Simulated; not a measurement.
All values below come from frozen-core CCSD(T)/cc-pVTZ // TPSSh-D3(BJ)/def2-TZVP. The restricted HF reference is unstable towards unrestricted orbitals.

Input for the program:
```yaml
crystal:
  periodic: [false, false, false]
  atoms:
    - { symbol: O, position_ang: [1.951095, 0.299379, -0.192617] }
    - { symbol: C, position_ang: [0.909274, -0.291605, -0.162271] }
    - { symbol: C, position_ang: [-0.3268, 0.540911, 0.132424] }
    - { symbol: O, position_ang: [-1.498295, 0.095286, 0.202361] }
    - { symbol: H, position_ang: [0.781542, -1.375078, -0.32915] }
    - { symbol: H, position_ang: [-0.220562, 1.614762, 0.301027] }
    - { symbol: H, position_ang: [-1.60152, -0.873824, 0.050855] }
basis:
  gaussian: { orbitals: cc-pVTZ }
correlation:
  method: ccsd_t
total_charge: 1
```

Output:

```
Functional definition: HF
961 factors; integrals over basis functions are off by at most 1.2e-3 eV
mean field evaluation 1: about -6170.2507 eV, gradient 5.5e1 eV
mean field evaluation 2: about -6170.2521 eV, gradient 5.5e1 eV
mean field evaluation 4: about -6175.6811 eV, gradient 4.8e0 eV
mean field evaluation 8: about -6175.7774 eV, gradient 5.0e-1 eV
mean field evaluation 16: about -6175.6785 eV, gradient 4.8e0 eV
mean field -6175.77887719 eV, -226.9556876434 hartree, gradient 3.8e-6 eV, S^2 0.000000; 0 other end points of the search recorded, 0 dependent functions left out; unrestricted orbitals would lower it
4 core orbitals not correlated
reference -6175.77887719 eV, -226.9556876434 hartree; 11, 11 occupied and 147, 147 virtual orbitals, 961 factors
second order -20.58990693 eV of doubles, -0.00000000 eV of singles
cycle   1  -20.27816623 eV  change    3.1e-1 eV  update   1.2e-1
cycle   2  -20.86228398 eV  change   -5.8e-1 eV  update   3.8e-2
cycle   3  -21.02814355 eV  change   -1.7e-1 eV  update   2.1e-2
cycle   4  -21.00748728 eV  change    2.1e-2 eV  update   6.2e-3
cycle   5  -21.00493628 eV  change    2.6e-3 eV  update   2.9e-3
cycle   6  -21.00703544 eV  change   -2.1e-3 eV  update   1.1e-3
cycle   7  -21.00641642 eV  change    6.2e-4 eV  update   3.7e-4
cycle   8  -21.00621799 eV  change    2.0e-4 eV  update   1.4e-4
cycle   9  -21.00624283 eV  change   -2.5e-5 eV  update   5.2e-5
cycle  10  -21.00625292 eV  change   -1.0e-5 eV  update   2.0e-5
perturbative correction -0.92537436 eV, -0.0340068806 hartree
Total energy: -6197.71050448 eV, -227.7616600804 hartree
```

Cost: very roughly 50 core-seconds.
